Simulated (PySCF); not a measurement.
Gas-phase reaction: TiO₂ + 2 H₂O ⇌ Ti(OH)₄

Method: PySCF energies plus ideal-gas RRHO corrections (1 bar). † marks an energy on the PBE0/def2-TZVP geometry and frequencies; other levels use their own. MP2 freezes the core. 6-31G* has spherical d functions here. All species are closed-shell singlets. Ti(OH)₄: computed as isolated molecules; such fragments, hydroxides, amides, oligomers or adducts are transient or little studied in the gas. MP2 isn't extrapolated to the basis-set limit; its ΔH°(298 K) is -435.2 kJ in def2-SVP and -413.1 kJ in def2-TZVPP. The harmonic model lacks anharmonicity and excited electronic states, which grow with temperature; levels with a mode under 35 cm⁻¹ are left out.

ΔH° and ΔS° at 298 K: BLYP/def2-TZVP† -473 kJ, -269 J/K; HF/6-31G* -625 kJ, -261 J/K; HF/def2-TZVP† -631 kJ, -269 J/K; MP2/def2-TZVPP† -413 kJ, -269 J/K; PBE/def2-SVP -519 kJ, -272 J/K; PBE0/def2-QZVP† -510 kJ, -269 J/K.

Question: With the heat capacities included, give log10 K (1 bar) at 500, 600, 1800, 2000, 2500 K from BLYP/def2-TZVP†, HF/6-31G*, HF/def2-TZVP†, MP2/def2-TZVPP†, PBE/def2-SVP, PBE0/def2-QZVP†.

Answer: 
```tsv
T (K)	BLYP/def2-TZVP†	HF/6-31G*	HF/def2-TZVP†	MP2/def2-TZVPP†	PBE/def2-SVP	PBE0/def2-QZVP†
500	35.5	51.8	52.1	29.3	40.2	39.4
600	27.4	41.1	41.2	22.3	31.3	30.7
1800	1.5	6.3	6.1	-0.3	2.6	2.5
2000	0.3	4.7	4.4	-1.3	1.3	1.2
2500	-1.8	1.8	1.5	-3.1	-1.0	-1.1
```
